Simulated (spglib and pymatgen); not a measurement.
Space group Pnma (No. 62); a = 6.4817 Å, b = 4.0439 Å, c = 6.9517 Å, α = β = γ = 90.00°

```
atom  site  symmetry       x       y       z
----  ----  --------  ------  ------  ------
Sc      4c       .m.  0.0052  0.7500  0.2984
Co      4c       .m.  0.1506  0.2500  0.0601
Ge      4c       .m.  0.2864  0.2500  0.3913
```

### Question
List the spots of the zero-order Laue zone for the beam along [010].

### Answer
one of each Friedel pair, out to 0.53 1/Å (kinematic intensities, thin crystal, no double diffraction; above 0.5 % of the strongest):

```tsv
hkl	g (1/Å)	d (Å)	I (%)
101	0.211	4.741	16
1 0 -1	0.211	4.741	16
200	0.309	3.241	4.3
102	0.326	3.063	17
1 0 -2	0.326	3.063	17
201	0.340	2.937	0.7
2 0 -1	0.340	2.937	0.7
202	0.422	2.370	66
2 0 -2	0.422	2.370	66
103	0.458	2.182	31
1 0 -3	0.458	2.182	31
301	0.485	2.063	100
3 0 -1	0.485	2.063	100
203	0.531	1.885	4.7
2 0 -3	0.531	1.885	4.7
```

The structure is the DFT-relaxed one (GGA, GGA+U or r2SCAN) of Materials Project entry mp-1095261. Analysis: spglib and pymatgen, 0.01 Å.
